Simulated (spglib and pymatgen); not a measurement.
## Tm$_{2}$(NiB$_{2}$)$_{3}$ in Cmmm

Space group Cmmm (No. 65); a = 7.6776 Å, b = 8.6229 Å, c = 3.4521 Å, α = 90.00°, β = 90.00°, γ = 90.00°

| atom | site | symmetry | x | y | z |
|---|---|---|---|---|---|
| Tm | 4i | m2m | 0.0000 | 0.2771 | 0.0000 |
| Ni | 2d | mmm | 0.5000 | 0.5000 | 0.5000 |
| Ni | 4g | 2mm | 0.2265 | 0.0000 | 0.0000 |
| B | 8q | ..m | 0.2341 | 0.1505 | 0.5000 |
| B | 4h | 2mm | 0.1129 | 0.5000 | 0.5000 |

The cell is strained by +3 % along [111]; perpendicular directions and fractional coordinates are kept.

### Question
Give the symmetry of the changed crystal and its independent sites.

### Answer
Triclinic, point group -1 (order 2, from 8), Pearson symbol aP11. Geometry alone; nothing is said of energy. Sites in one of the equivalent settings:

Space group P-1 (No. 2); a = 3.4607 Å, b = 5.7749 Å, c = 5.9319 Å, α = 83.18°, β = 89.07°, γ = 89.89°

```tsv
atom	site	symmetry	x	y	z
Tm	2i	1	0.0000	0.2771	0.2771
Ni	1d	-1	0.5000	0.0000	0.0000
Ni	2i	1	0.0000	0.2265	0.7735
B	2i	1	0.5000	0.6154	0.0837
B	2i	1	0.5000	0.0837	0.6154
B	2i	1	0.5000	0.3871	0.6129
```

The structure is the DFT-relaxed one (GGA, GGA+U or r2SCAN) of Materials Project entry mp-1102968. Worked out with spglib and pymatgen to 0.01 Å.
